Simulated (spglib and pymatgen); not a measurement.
## YbAgO$_{2}$ in R-3m

Space group R-3m, hexagonal axes (No. 166); a = 3.5075 Å, b = 3.5075 Å, c = 18.5987 Å, α = 90.00°, β = 90.00°, γ = 120.00°

```csv
atom,site,symmetry,x,y,z
Yb,3b,-3m,0.0000,0.0000,0.5000
Ag,3a,-3m,0.0000,0.0000,0.0000
O,6c,3m,0.0000,0.0000,0.1072
```

Problem. List all atoms of the conventional cell.

Solution. 12 atoms, in fractional coordinates:

| atom | x | y | z |
|---|---|---|---|
| Yb | 0.0000 | 0.0000 | 0.5000 |
| Yb | 0.3333 | 0.6667 | 0.1667 |
| Yb | 0.6667 | 0.3333 | 0.8333 |
| Ag | 0.0000 | 0.0000 | 0.0000 |
| Ag | 0.3333 | 0.6667 | 0.6667 |
| Ag | 0.6667 | 0.3333 | 0.3333 |
| O | 0.0000 | 0.0000 | 0.1072 |
| O | 0.0000 | 0.0000 | 0.8928 |
| O | 0.3333 | 0.6667 | 0.5595 |
| O | 0.3333 | 0.6667 | 0.7739 |
| O | 0.6667 | 0.3333 | 0.2261 |
| O | 0.6667 | 0.3333 | 0.4405 |

The structure is the DFT-relaxed one (GGA, GGA+U or r2SCAN) of Materials Project entry mp-13166. By spglib and pymatgen, symprec 0.01 Å.
